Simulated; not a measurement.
# 1T-SnTe2 monolayer in a perpendicular field, part 2 of 2

Wanted: the out-of-plane response of the 1T-SnTe2 monolayer. A positive field points along +c.

Plane-wave DFT, PBE-D3(BJ), built-in PAW (set soft_1); PAW set soft_1.

So far. Step 2 (Relaxing the slab): The lattice constant a goes from 3.785 to 4.068 Å.

## 3. Single point, field 0

A sawtooth potential applies the field, turning back in the middle of the vacuum. With the dipole correction the typed value is the field outside the slab. The induced dipole is small, so the SCF threshold is tight.

The cell differs from the one that the last finished run ended in (c 37.002 → 21.584 Å).

input.yaml reads:

```yaml
crystal:
  lattice:
    - [4.068081726, 0.0, 0.0]
    - [-2.034040863, 3.5230621194, 0.0]
    - [0.0, 0.0, 21.5838660674]
  atoms:
    - { symbol: Te, position: [0.6666666667, 0.3333333333, 0.4169781249] }
    - { symbol: Sn, position: [0.0, 0.0, 0.5] }
    - { symbol: Te, position: [0.3333333333, 0.6666666667, 0.5830218751] }
kpoints:
  mp_grid: { grid: [12, 12, 1] }
  band_path:
    path: [[0, 0, 0], [0.5, 0, 0], [0.33333333, 0.33333333, 0], [0, 0, 0]]
    npoints: 16
hamiltonian:
  xc: pbe
  dispersion: d3bj
  pseudopotentials: { kind: paw, paw: { folder: soft_1 } }
scf:
  occupations: { method: fermi_dirac, width: 0.02585 }
  convergence: { dr2_threshold: 1.0e-10 }
efield:
  axis: 3
  dipole_correction: true
  ramp_position: 0.97
  ramp_width: 0.06
  amplitude: 0
output:
  dos: { projected: true, e_range: [-6, 5] }
  write_potential: true
  write_density: true
  volumetric_format: npy
  elf: true
```

Launch:

```
dft run input.yaml --threads 2 --pin off --max-ram 3072MiB --backend cpu --events-out ev --progress --plain --runs-dir out
```

Numbers of over 12 decimals in the logs are rounded to 6 here.

What it wrote:

```text
[...]
Crystal: 3 atoms, lattice volume = 309.342 Å³
Basis set: ecut = 420 eV, 6037 PW (Γ)
Bands: 28, of which v1, the nominal top of the filled ones, is band 23 counted from 1 (22 counted from 0)
Symmetry: 6 space group operations
k-points: 19 of 144 (time reversal used)
[...]
SCF iter   1: F=—  HF=-19985.553430 eV  |F-HF|=—  |Δ(HF+E_count)|=         —  Δρ=1.01e-2  dr2=3.78e-1  ethr=8.25e-4  p=0.000 e·Å  D=6.77e-14 V/Å  ΔV_dip=-0.00 eV  dr2_dipole=3.90e-13  V_vac-E_F(+/−)=5.53/5.53 eV  ⟨swp⟩=1.3  Hψ=3846  notcnv=0
efield: sawtooth ramp at fractional position 0.9700 (set: `efield.ramp_position`, or a place that a band, a saddle search or an elastic batch's reference lends), width 0.0600; the density the first Hamiltonian is built on has a dipole p = 0.000 e·Å; the dipole correction subtracts the counter field D = 6.77e-14 V/Å, which shifts the + side's vacuum level by -0.00 eV against the − side's; the planar-averaged density in the ramp window peaks in size at 8.5e-8 e/Å³
[...]
SCF iter   2: F=—  HF=-19985.480305 eV  |F-HF|=—  |Δ(HF+E_count)|=   7.31e-2  Δρ=2.75e-3  dr2=1.67e-2  ethr=8.21e-4  p=-0.000 e·Å  D=-2.04e-6 V/Å  ΔV_dip=0.00 eV  dr2_dipole=2.86e-11  V_vac-E_F(+/−)=5.04/5.04 eV  ⟨swp⟩=3.5  Hψ=971  notcnv=0
[...]
SCF iter   9: F=-19985.484917 eV  HF=-19985.484917 eV  |F-HF|=4.37e-11  |Δ(HF+E_count)|=   1.37e-9  Δρ=9.59e-8  dr2=2.35e-11  ethr=1.00e-12  p=-0.000 e·Å  D=-4.93e-10 V/Å  ΔV_dip=0.00 eV  dr2_dipole=6.29e-16  V_vac-E_F(+/−)=5.01/5.01 eV  ⟨swp⟩=8.2  Hψ=1796  notcnv=0
SCF 1 converged in 9 iterations: F = -19985.484917 eV  dr2 = 2.35e-11
[...]
NSCF: frozen V_eff on 49 k-points
efield: sawtooth ramp at fractional position 0.9700 (kept from the solve that this one continues, or follows in the run), width 0.0600; the density the first Hamiltonian is built on has a dipole p = -0.000 e·Å; the dipole correction subtracts the counter field D = -4.93e-10 V/Å, which shifts the + side's vacuum level by +0.00 eV against the − side's; the planar-averaged density in the ramp window peaks in size at 1.2e-7 e/Å³
WARN: The output density's exchange-correlation potential varies sharply where the density is thin. Do not read a vacuum level from v_tot or v_xc, or from such a field of the output density. On a cell that repeats whose density bears no net charge and no dipole along the vacuum's axis use v_es (v_loc + v_h of the components); under efield.dipole_correction with no amplitude use v_es + v_field, which holds any externa [...]
SCF converged after 9 iterations
Free energy (F): -19985.484917 eV
[...]
Internal energy: -19985.481607 eV  (E = F + TS)
E sigma→0 (E₀):  -19985.483262 eV
Entropy (-TS):   -0.003309 eV (-1.103 meV/atom)
Fermi energy:    -0.753233 eV
Dipole field:    D = -0.000000 V/Å  (p = -0.000000 e·Å, saw-weighted, corrected)
Work function:   Φ+ = 5.0062 eV   Φ− = 5.0063 eV
Levels:          The Fermi level and band energies are counted from a zero that moves with the ramp; work functions are not
[...]
--- Band table (eV; the first three rows and the last of 19) ---
  k-point 0: bands = [... 19 lower, -1.2327, -1.2327, -0.7575, -0.7575, 0.2083, 1.9501, 2.5472, 2.5472, ... 1 higher]
  k-point 1: bands = [... 19 lower, -1.9463, -1.4729, -1.1885, -0.7093, 0.6082, 2.2204, 2.6196, 2.6980, ... 1 higher]
  k-point 2: bands = [... 19 lower, -2.4081, -1.9399, -1.9117, -0.7520, 0.6353, 2.2686, 3.0417, 3.3749, ... 1 higher]
  k-point 18: bands = [... 19 lower, -4.4590, -4.2906, -1.9956, -1.9956, -0.2038, 3.1046, 3.1046, 4.0223, ... 1 higher]
```

Elapsed: 13 s, on 2 threads of Intel Xeon Platinum 8375C at 2.90GHz (Ice Lake), shared host; peak memory 0.81 GiB; 25 s of CPU time.

Numbers from this step:

```yaml
energy_at_zero_smearing: -19985.4833 eV
work_function_upper_face: 5.006 eV
dipole_along_the_normal: -4.72e-8 e·Å
```

Running mean over a fixed 2.7 Å (it still follows the layers) of the planar mean; the ramp of the sawtooth is left out. Table of electron's electrostatic potential energy less the Fermi level by z:

z (Å), electron's electrostatic potential energy less the Fermi level (eV) and a bar from the least value:
```
      3.0       5.01 ##############################
      3.5       5.01 ##############################
      4.0       5.01 ##############################
      4.5       5.01 ##############################
      5.0       5.00 ##############################
      5.5       4.99 ##############################
      6.0       4.94 ##############################
      6.5       4.72 #############################
      7.0       3.87 ##########################
      7.5       2.29 #####################
      8.0       0.64 ################
      8.5      -1.07 ##########
      9.0      -2.62 #####
      9.5      -3.86 #
     10.0      -4.21 
     10.5      -4.23 
     11.0      -4.24 
     11.5      -4.23 
     12.0      -3.97 #
     12.5      -2.88 ####
     13.0      -1.32 #########
     13.5       0.34 ###############
     14.0       2.02 ####################
     14.5       3.63 ##########################
     15.0       4.65 #############################
     15.5       4.92 ##############################
     16.0       4.98 ##############################
     16.5       5.00 ##############################
     17.0       5.00 ##############################
     17.5       5.01 ##############################
     18.0       5.01 ##############################
     18.5       5.01 ##############################
```

The density of states has structure finer than the step of the table below, so its rows give means over 0.25 eV, whole bins alone (the curve runs from -6 to 1.99 eV). Peaks (eV: height): -5.940: 5.59, -3.990: 3.85, -2.690: 7.72, -1.700: 2.88, -1.200: 10.5, -0.760: 4.01, 0.620: 4.26.

Density of states against energy, zero at the Fermi level; means over each step:

energy (eV), density of states (states/eV a cell) and a bar:
```
    -4.75        0.0 
    -4.50        0.4 ##
    -4.25        1.6 #########
    -4.00        2.1 ############
    -3.75        1.1 ######
    -3.50        1.4 ########
    -3.25        1.7 ##########
    -3.00        2.2 #############
    -2.75        3.6 #####################
    -2.50        2.2 #############
    -2.25        2.1 #############
    -2.00        1.6 ##########
    -1.75        1.7 ##########
    -1.50        2.8 #################
    -1.25        5.1 ##############################
    -1.00        2.8 ################
    -0.75        2.9 #################
    -0.50        2.4 ##############
    -0.25        1.5 #########
     0.00        1.5 #########
     0.25        0.9 #####
     0.50        1.8 ##########
     0.75        1.6 #########
     1.00        1.1 ######
     1.25        1.0 ######
     1.50        0.8 ####
     1.75        0.0
```

Projected DOS per atom over height of the atomic layer and energy from the Fermi level. Layers: Te Sn Te from below.

Ten even steps from '_' (0.00 states/eV) to '@' (1.97 states/eV), each cell a mean:
```
______
......
......
--::--
......
::..::
==__==
**__**
@@..@@
**..**
--..--
--::--
++--++
==--==
::::::
......
------
..::..
______
______
______
__..__
```
Columns: height of the atomic layer (Å) from 9 to 12.6; rows upwards: energy from the Fermi level (eV) from -5.96 to 1.96.

Electronic bands along the path, in eV, zero at the Fermi level:

| point | band 20 | band 21 | band 22 | band 23 | band 24 | band 25 | band 26 | band 27 |
| --- | --- | --- | --- | --- | --- | --- | --- | --- |
| Γ | -0.48 | -0.48 | 0.00 | 0.00 | 0.96 | 2.70 | 3.30 | 3.30 |
| halfway | -2.17 | -1.59 | -1.27 | -0.14 | 0.83 | 3.27 | 4.10 | 4.24 |
| M | -2.65 | -2.22 | -1.23 | -0.47 | -0.22 | 3.12 | 3.74 | 4.17 |
| halfway | -3.15 | -2.81 | -1.19 | -1.16 | 0.50 | 3.73 | 3.85 | 4.33 |
| K | -3.71 | -3.54 | -1.24 | -1.24 | 0.55 | 3.86 | 3.86 | 4.78 |
| halfway | -2.98 | -1.78 | -1.17 | -0.76 | 1.25 | 3.37 | 4.05 | 4.42 |
| Γ | -0.48 | -0.48 | 0.00 | 0.00 | 0.96 | 2.70 | 3.30 | 3.30 |

ELF in the ca plane at fractional y = 0.000, with atoms of Sn within 0.2 Å of it. It is the smooth field of the valence electrons, not physical close to the nuclei.

Ten even steps from '0' (0.00) to '9' (0.72), each cell a mean:
```
00000000000000000001233100133210000000000000
00000000000000000122344322344322100000000000
00000000000000013456665433456665431000000000
00000000000000136888886433468888864100000000
00000000000001258998887422478889985310000000
00000000000001368998887421378889986310000000
00000000000000247998887433478889975210000000
00000000000000124677776444467777642100000000
00000000000000001234454433345443210000000000
00000000000000000001233200233211000000000000
00000000000000000000233100133200000000000000
```
Columns run along c (16.0 Å, from fractional 0.09 to 0.83 of the cell), rows up along a (4.1 Å). Atoms in or near the plane, at fractional coordinates: Sn at (0.50, 0.00).

Valence density in the ca plane at fractional y = 0.000, with atoms of Sn within 0.2 Å of it. It is the smooth field of the valence electrons, not physical close to the nuclei.

Ten steps, logarithmic in the rise over the least value, from '0' (0 e/Å³) to '9' (11 e/Å³), each cell a mean:
```
00000000000000000000124799742100000000000000
00000000000000000001123577532110000000000000
00000000000000000011122333322211000000000000
00000000000000000112222222222221100000000000
00000000000000000122222111122222100000000000
00000000000000000122322111122322100000000000
00000000000000000122222111122222100000000000
00000000000000000112222222222221100000000000
00000000000000000011122455422111000000000000
00000000000000000000123688632100000000000000
00000000000000000000124899842100000000000000
```
Columns run along c (16.0 Å, from fractional 0.09 to 0.83 of the cell), rows up along a (4.1 Å). Atoms in or near the plane, at fractional coordinates: Sn at (0.50, 0.00).

Electrostatic potential energy in the ca plane at fractional y = 0.000, with atoms of Sn within 0.2 Å of it. With pseudopotentials it is smooth inside the atoms' cores, unlike the true potential.

Ten even steps from '0' (-18 eV) to '9' (4 eV), each cell a mean:
```
99999999999999999999861077016899999999999999
99999999999999999999873000037899999999999999
99999999999999999998886422468888999999999999
99999999999999999987778777787778899999999999
99999999999999999876678888887667899999999999
99999999999999999876568888886557899999999999
99999999999999999876678888887667899999999999
99999999999999999988887655678888999999999999
99999999999999999998875100157889999999999999
99999999999999999999872033016899999999999999
99999999999999999999860299206899999999999999
```
Columns run along c (16.0 Å, from fractional 0.09 to 0.83 of the cell; values clipped at the 3rd and 97th percentile), rows up along a (4.1 Å). Atoms in or near the plane, at fractional coordinates: Sn at (0.50, 0.00).

The work function of the upper face is 5.01 eV.

## 4. Single point, field 0.1 V/Å

Edit input.yaml of step 3 so:

```diff
@@ -24,7 +24,6 @@
   dipole_correction: true
-  ramp_position: 0.97
-  ramp_width: 0.06
-  amplitude: 0
+  ramp_position: 0.9305
+  ramp_width: 0.139
+  amplitude: 0.1
 output:
-  dos: { projected: true, e_range: [-6, 5] }
   write_potential: true
@@ -32,2 +31 @@
   volumetric_format: npy
-  elf: true
```

What it wrote:

```text
[...]
Crystal: 3 atoms, lattice volume = 309.342 Å³
Basis set: ecut = 420 eV, 6037 PW (Γ)
Bands: 28, of which v1, the nominal top of the filled ones, is band 23 counted from 1 (22 counted from 0)
Symmetry: 6 space group operations
k-points: 19 of 144 (time reversal used)
[...]
k-point 0: bands = [... 19 lower, -1.2333, -1.2333, -0.7581, -0.7581, 0.2075, 1.9493, 2.5466, 2.5466, ... 1 higher]
  k-point 1: bands = [... 19 lower, -1.9468, -1.4735, -1.1890, -0.7099, 0.6073, 2.2191, 2.6180, 2.6974, ... 1 higher]
  k-point 2: bands = [... 19 lower, -2.4088, -1.9404, -1.9124, -0.7525, 0.6347, 2.2661, 3.0411, 3.3694, ... 1 higher]
  k-point 18: bands = [... 19 lower, -4.4593, -4.2912, -2.0009, -1.9913, -0.2044, 3.1020, 3.1055, 4.0213, ... 1 higher]
[key lines of the parts left out:]
SCF converged after 10 iterations
Free energy (F): -19985.487363 eV
Fermi energy:    -0.753795 eV
Dipole field:    D = 0.028616 V/Å  (p = 0.048920 e·Å, saw-weighted, corrected)
```

The job ended after 13 s (2 threads; peak memory 0.69 GiB).

The dipole is 0.0489 e·Å.

## 5. Single point, field -0.1 V/Å

Edit input.yaml of step 4 so:

```diff
@@ -26,3 +26,3 @@
   ramp_width: 0.139
-  amplitude: 0.1
+  amplitude: -0.1
 output:
```

What it wrote:

```text
[...]
Crystal: 3 atoms, lattice volume = 309.342 Å³
Basis set: ecut = 420 eV, 6037 PW (Γ)
Bands: 28, of which v1, the nominal top of the filled ones, is band 23 counted from 1 (22 counted from 0)
Symmetry: 6 space group operations
k-points: 19 of 144 (time reversal used)
[...]
k-point 0: bands = [... 19 lower, -1.2333, -1.2333, -0.7581, -0.7581, 0.2075, 1.9493, 2.5466, 2.5466, ... 1 higher]
  k-point 1: bands = [... 19 lower, -1.9468, -1.4735, -1.1890, -0.7099, 0.6073, 2.2191, 2.6180, 2.6974, ... 1 higher]
  k-point 2: bands = [... 19 lower, -2.4088, -1.9404, -1.9124, -0.7525, 0.6347, 2.2661, 3.0411, 3.3694, ... 1 higher]
  k-point 18: bands = [... 19 lower, -4.4593, -4.2912, -2.0009, -1.9913, -0.2044, 3.1020, 3.1055, 4.0213, ... 1 higher]
[key lines of the parts left out:]
SCF converged after 10 iterations
Free energy (F): -19985.487363 eV
Fermi energy:    -0.753795 eV
Dipole field:    D = -0.028616 V/Å  (p = -0.048920 e·Å, saw-weighted, corrected)
```

Elapsed: 12 s, on 2 threads; peak memory 0.68 GiB; 23 s of CPU time.

The dipole is -0.0489 e·Å.

## 6. Response, atoms held

This step: plane-wave DFT, PBE-D3(BJ), built-in PAW (set soft_1); response to a field along the normal, atoms held; PAW set soft_1.

The dipoles give the slope, and the difference of two potentials shows where the field is screened.

This step gave:

```yaml
equivalent_conductor_thickness_p_eps_0ae: 6.176 Å
distance_between_the_outer_atoms: 3.584 Å
```

Table of dipole of the cell by applied field:

| applied field (V/Å) | dipole of the cell (e·Å) |
| --- | --- |
| -0.1000 | -0.0489 |
| 0.0000 | 0 |
| 0.1000 | 0.0489 |

Local field over the applied field, running mean. From the potentials at -0.1 and 0.1 V/Å; running mean over 2.5 Å. Local field over applied field against z:

| z (Å) | local field over applied field |
| --- | --- |
| 4.5 | 0.997 |
| 5.0 | 0.992 |
| 5.5 | 0.979 |
| 6.0 | 0.944 |
| 6.5 | 0.870 |
| 7.0 | 0.740 |
| 7.5 | 0.573 |
| 8.0 | 0.395 |
| 8.5 | 0.227 |
| 9.0 | 0.101 |
| 9.5 | 0.0428 |
| 10.0 | 0.0265 |
| 10.5 | 0.0185 |
| 11.0 | 0.0176 |
| 11.5 | 0.0249 |
| 12.0 | 0.0388 |
| 12.5 | 0.0865 |
| 13.0 | 0.202 |
| 13.5 | 0.366 |
| 14.0 | 0.543 |
| 14.5 | 0.713 |
| 15.0 | 0.852 |
| 15.5 | 0.935 |
| 16.0 | 0.975 |
| 16.5 | 0.991 |
| 17.0 | 0.997 |
| 17.5 | 0.999 |

Electrons, planar mean, per unit field. Table of induced electron density by z:

| z (Å) | induced electron density (e/Å³ per V/Å) |
| --- | --- |
| 4.5 | 1.1e-5 |
| 5.0 | 3.5e-5 |
| 5.5 | 1.0e-4 |
| 6.0 | 2.8e-4 |
| 6.5 | 7.0e-4 |
| 7.0 | 0.00160 |
| 7.5 | 0.00295 |
| 8.0 | 0.00314 |
| 8.5 | 0.00128 |
| 9.0 | 8.6e-4 |
| 9.5 | 3.9e-4 |
| 10.0 | -5.9e-4 |
| 10.5 | -5.2e-4 |
| 11.0 | 3.7e-4 |
| 11.5 | 7.5e-4 |
| 12.0 | -3.1e-4 |
| 12.5 | -7.6e-4 |
| 13.0 | -0.00117 |
| 13.5 | -0.00290 |
| 14.0 | -0.00313 |
| 14.5 | -0.00181 |
| 15.0 | -8.1e-4 |
| 15.5 | -3.2e-4 |
| 16.0 | -1.2e-4 |
| 16.5 | -4.2e-5 |
| 17.0 | -1.4e-5 |
| 17.5 | -4.4e-6 |

By hand: between -0.1 and 0.1 V/Å the dipole changes by 0.09784 e·Å, a slope of 0.4892 e·Å²/V. A perfect conductor of thickness t has p = ε₀AEt, so t = 180.95 × 0.4892 / 14.332 = 6.18 Å (e/ε₀ = 180.95 V·Å, A in Å²).

The induced dipole is that of a conductor 6.18 Å thick.

## 7. Outcome

* gap without field: none
* work function, upper face: 5.01 eV
* equivalent conductor thickness, atoms held: 6.18 Å

The induced dipole equals that of a perfect conductor 6.18 Å thick, while the outer atoms lie 3.58 Å apart. There is no gap over 0.03 eV, with or without the field. Spin-orbit coupling is left out, which matters for the bands of elements this heavy.

[Logs are printed without paths, hosts, clocks, repeated set-up lines and the standing remarks that a program may print on its own settings, such as how far it seeks lower states.]

[Hosts, paths, dates, database ids (printed as entryN), source tags and the programs' standing remarks are cut or masked in the printed files.]

[Maps of the electrostatic potential energy from the program leave out the sawtooth potential of an applied field or a dipole correction, so their vacuum need not be flat; planar profiles and work functions include it.]

[The density of states shown here was stored with 400 of the rows of the run's finer table, so its peaks can read low, often by over a quarter, or be missed, and its means over a window can be off by a tenth or more.]
